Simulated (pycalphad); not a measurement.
CALPHAD calculation (pycalphad, COST 507 light-alloy database (1999)), 1 atm. These are 1990s assessments: newer ones move some temperatures and phases. Kinetics are ignored, which matters at the lower temperatures.

How does the equilibrium phase assembly of Mg-11.06Al-4.156Cu (wt.%) change on cooling from 1050 K to 350 K?


```
T (K)                 phases above                 phases below
-----  ---------------------------  ---------------------------
854.2                       LIQUID              HCP_A3 + LIQUID
752.7              HCP_A3 + LIQUID  HCP_A3 + LAVES_C36 + LIQUID
729.7  HCP_A3 + LAVES_C36 + LIQUID  HCP_A3 + LAVES_C36 + QPHASE
726.5  HCP_A3 + LAVES_C36 + QPHASE              HCP_A3 + QPHASE
619.6              HCP_A3 + QPHASE        HCP_A3 + QPHASE + TAU
533.2        HCP_A3 + QPHASE + TAU                 HCP_A3 + TAU
462.5                 HCP_A3 + TAU    ALMG_GAMMA + HCP_A3 + TAU
```
Changes were sought between steps of 25 K, so a narrower field can be missed.

Database names, with the compositions (at.%) that they take in these runs: LAVES_C36: Al 36 Mg 33 Cu 31; QPHASE: Al 44 Mg 37 Cu 19; TAU: Al 48-50 Mg 40 Cu 10; ALMG_GAMMA: Mg 59 Al 41. HCP_A3 is hcp.
